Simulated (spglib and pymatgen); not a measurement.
```
Sm4MgRu
1.0
    0.00000     6.96300     6.96300
    6.96300     0.00000     6.96300
    6.96300     6.96300     0.00000
Sm Mg Ru
16 4 4
Direct
  0.93802   0.56198   0.93802
  0.56198   0.93802   0.56198
  0.93802   0.56198   0.56198
  0.56198   0.93802   0.93802
  0.56198   0.56198   0.93802
  0.93802   0.93802   0.56198
  0.81209   0.18791   0.81209
  0.18791   0.81209   0.18791
  0.81209   0.18791   0.18791
  0.18791   0.81209   0.81209
  0.18791   0.18791   0.81209
  0.81209   0.81209   0.18791
  0.34369   0.34369   0.96893
  0.34369   0.34369   0.34369
  0.96893   0.34369   0.34369
  0.34369   0.96893   0.34369
  0.57840   0.57840   0.26480
  0.57840   0.57840   0.57840
  0.26480   0.57840   0.57840
  0.57840   0.26480   0.57840
  0.13780   0.13780   0.58660
  0.13780   0.13780   0.13780
  0.58660   0.13780   0.13780
  0.13780   0.58660   0.13780
```

Problem. Compute the reciprocal basis b1, b2, b3 (a_i·b_j = 2π δ_ij).

Solution. rows in 1/Å:
```
-0.4512   0.4512   0.4512
 0.4512  -0.4512   0.4512
 0.4512   0.4512  -0.4512
```

Zone volume 0.3674 Å⁻³.

Problem. How many irreducible k-points remain of a Γ-centred 3×3×3 mesh, with time reversal?

Solution. 4 of 27.

Problem. Which high-symmetry points and path would a band plot use?

Solution. This is not unique; one that fits is the path of Hinuma et al. (seekpath, lattice type cF2): Γ–X, X–U, K–Γ, Γ–L, L–W, W–X.

| point | k1 | k2 | k3 |
|---|---|---|---|
| Γ | 0.0000 | 0.0000 | 0.0000 |
| X | 0.5000 | 0.0000 | 0.5000 |
| U | 0.6250 | 0.2500 | 0.6250 |
| K | 0.3750 | 0.3750 | 0.7500 |
| L | 0.5000 | 0.5000 | 0.5000 |
| W | 0.5000 | 0.2500 | 0.7500 |

Structure: Materials Project mp-1208945, relaxed with DFT. Analysis: spglib and pymatgen, 0.01 Å.
